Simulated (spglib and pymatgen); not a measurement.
## Ba₃BPO₇ in P6₃mc

Space group P6₃mc (No. 186); a = b = 5.600 Å, c = 14.900 Å, α = β = 90.00°, γ = 120.00°

```csv
atom,site,symmetry,x,y,z
Ba,2a,3m.,0.0000,0.0000,0.2204
Ba,2b,3m.,0.3333,0.6667,0.3825
Ba,2b,3m.,0.3333,0.6667,0.0985
B,2b,3m.,0.6667,0.3333,0.2417
P,2a,3m.,0.0000,0.0000,0.4957
O,6c,.m.,0.5223,0.0445,0.2423
O,2a,3m.,0.0000,0.0000,0.3916
O,6c,.m.,0.3009,0.1504,0.0320
```

In the conventional cell, repeated periodically, the Ba atom at (0.3333, 0.6667, 0.0985) of the first cell is replaced by Sc; no atom relaxes.

Question: Give the symmetry of the changed crystal and its independent sites.

Answer: Trigonal, point group 3m (order 6, from 12), Pearson symbol hP24. Geometry alone; nothing is said of energy. Sites in one of the equivalent settings:

Space group P3m1 (No. 156); a = b = 5.6001 Å, c = 14.9005 Å, α = β = 90.00°, γ = 120.00°

```tsv
atom	site	symmetry	x	y	z
Ba	1a	3m.	0.0000	0.0000	0.2204
Ba	1a	3m.	0.0000	0.0000	0.7204
Ba	1c	3m.	0.6667	0.3333	0.8825
Ba	1b	3m.	0.3333	0.6667	0.3825
Sc	1b	3m.	0.3333	0.6667	0.0985
Ba	1c	3m.	0.6667	0.3333	0.5985
B	1c	3m.	0.6667	0.3333	0.2417
B	1b	3m.	0.3333	0.6667	0.7417
P	1a	3m.	0.0000	0.0000	0.4957
P	1a	3m.	0.0000	0.0000	0.9957
O	3d	.m.	0.0445	0.5223	0.7423
O	3d	.m.	0.5223	0.0445	0.2423
O	1a	3m.	0.0000	0.0000	0.8916
O	1a	3m.	0.0000	0.0000	0.3916
O	3d	.m.	0.1504	0.3009	0.5320
O	3d	.m.	0.3009	0.1504	0.0320
```

Structure: Materials Project mp-554479, relaxed with DFT. By spglib and pymatgen, symprec 0.01 Å.
